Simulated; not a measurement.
# Random alloy of the polar orthorhombic (Pca2_1) HfO2-TiO2 line, x = 0.125 (96 atoms), relaxed: mesh and functional compared

Which bonds does the relaxation leave, and how do the Kohn-Sham gap, forces and pressure change with k-mesh and functional?

Calculated with an electronic-structure code: Kohn-Sham DFT, PBE, PAW (set soft_2), plane waves; cutoff 420 eV, k-mesh 2×2×2, fermi-dirac smearing of 0.025 eV.

**The cell**

The cell holds 96 atoms: 28 Hf, 64 O and 4 Ti. Cell: a = 10.474 Å, b = 10.037 Å, c = 10.097 Å, α = 90.0°, β = 90.0°, γ = 90.0°. It derives from HfO2 (polar orthorhombic (Pca2_1) HfO2-TiO2) and TiO2, repeated 2×2×2. Polar orthorhombic (Pca2_1) HfO2-TiO2: 96 atoms, 4 of 32 Hf sites given to Ti at random, cell and internal coordinates interpolated linearly between the end members (Vegard's rule); not relaxed, displaced by a Gaussian of 0.02 Å. Lattice constants are starting values near those of PBE.

Cell and atoms were relaxed with PBE. The walk converged after 14 steps by the program's count, with a largest force component of 0.0102 eV/Å; it began at an r.m.s. force component of 0.61 eV/Å. The edges went from 10.474, 10.037, 10.097 to 10.749, 10.084, 10.171 Å, and the volume from 11.056 to 11.480 Å³ an atom (+3.8 %).

The input of the reference single point:

```yaml
crystal:
  lattice:
    - [10.74775, 0.00855, -0.14504]
    - [0.0082, 10.08426, 0.05132]
    - [-0.13981, 0.05163, 10.1702]
  atoms:
    - { symbol: Hf, position: [0.00822, 0.13534, 0.12415] }
    - { symbol: Hf, position: [0.48018, 0.36554, 0.37954] }
    - { symbol: Hf, position: [0.25865, 0.37108, 0.12777] }
    - { symbol: Hf, position: [0.23186, 0.13411, 0.37687] }
    [... 90 atom lines left out ...]
    - { symbol: O, position: [0.60856, 0.76461, 0.5096] }
    - { symbol: O, position: [0.89279, 0.73855, 0.75435] }
kpoints:
  mp_grid: { grid: [2, 2, 2] }
hamiltonian:
  xc: pbe
scf:
  occupations: { method: fermi_dirac, width: 0.025 }
output:
  forces: true
  stress: true
  populations: true
  dos:
    method: { smearing: { sigma: 0.08 } }
    de: 0.05
    projected: { site_lists: { Hf: [Hf], O: [O], Ti: [Ti] } }
  eigenvalues: true
  write_density: true
  write_potential: true
  volumetric_format: npy
```

**Bonds after relaxation**

Bonds by pair of elements; cutoffs follow the first minimum of g(r), held within bounds set by covalent radii, and pairs that aren't listed don't count as bonded:

```csv
pair A-B,cutoff (Å),bonds,mean length (Å),spread (Å),shortest (Å),B about A,A about B
O-Hf,2.82,192,2.17,0.111,1.99,3,6.86
O-Ti,2.64,24,2.02,0.152,1.84,0.375,6
```

How many atoms have how many bonded neighbours:

```csv
element,mean,3,4,6,7
Hf,6.86,0,0,4,24
O,3.38,40,24,0,0
Ti,6,0,0,4,0
```

**Levels of theory**

Single points at the relaxed geometry:

| functional | k-mesh | Kohn-Sham gap (eV) | pressure (GPa) | r.m.s. force component (eV/Å) | SCF cycles | time |
| --- | --- | --- | --- | --- | --- | --- |
| PBE | 2×2×2 | 3.010 | 0.00 | 0.003 | 11 | 10 s |
| PBE | 2×3×3 | 3.012 | 0.00 | 0.003 | 11 | 12 s |
| PBE | 1×1×1 | 3.011 | 0.05 | 0.012 | 11 | 3.5 s |
| HSE06 | 1×1×1 | 4.647 | -5.85 | 0.088 | 26 | 56 s |
| r2SCAN | 2×2×2 | 3.372 | -5.59 | 0.039 | 11 | 12 s |
| PBEsol | 2×2×2 | 2.990 | -7.22 | 0.036 | 11 | 8.4 s |

The gap is that between the highest filled and lowest empty Kohn-Sham level on the run's k-points. Cutoffs: 420 eV for PBE, HSE06 and PBEsol; 500 eV for r2SCAN.

**Findings**

The Kohn-Sham gap is 3.01 eV with PBE on the 2×2×2 mesh and 3.01 eV on 2×3×3. On the 1×1×1 mesh HSE06 changes the gap by +1.64 eV against PBE. Carrying that shift over to the 2×3×3 mesh gives 3.01 + 1.64 = 4.65 eV, an estimate that takes the shift to be alike at all k-points. On the reference's mesh the gap changes with r2SCAN by +0.36 eV and PBEsol by -0.02 eV. Against the reference the pressure changes with r2SCAN by -5.6 GPa and PBEsol by -7.2 GPa; a negative change means a smaller volume than PBE would take. The denser mesh moves the energy by -0.0 meV/atom and the pressure by +0.00 GPa.

Limits: All single points share the geometry relaxed with PBE. One random arrangement of the atoms on their sites. Spin–orbit coupling is left out, which matters for the levels of the heavy elements. In some runs the program notes that the exchange threshold is loose for the stress and the SCF threshold is loose for the stress.

Wall times in the study that this comes from, which may hold more runs than are used here (Hf7TiO16, 96 atoms), all on 1 × NVIDIA H100 80GB HBM3 with 6 threads of AMD EPYC 7R13 (Zen 3), shared host:

| run | level | k-mesh | cutoff | wall time |
| --- | --- | --- | --- | --- |
| SCF | PBE | 2×2×2 | 420 eV | 7.3 s |
| cell relaxation | PBE | 2×2×2 | 420 eV | 63 s |
| SCF and DOS | PBE | 2×2×2 | 420 eV | 10 s |
| SCF and DOS | PBE | 2×3×3 | 420 eV | 12 s |
| SCF and DOS | PBE | 1×1×1 | 420 eV | 3.5 s |
| SCF and DOS | HSE06 | 1×1×1 | 420 eV | 56 s |
| SCF and DOS | r2SCAN | 2×2×2 | 500 eV | 12 s |
| SCF and DOS | PBEsol | 2×2×2 | 420 eV | 8.4 s |

[Logs are printed without paths, hosts, clocks, repeated set-up lines and the standing remarks that a program may print on its own settings, such as how far it seeks lower states.]

[Hosts, paths, dates, database ids (printed as entryN), source tags and the programs' standing remarks are cut or masked in the printed files.]
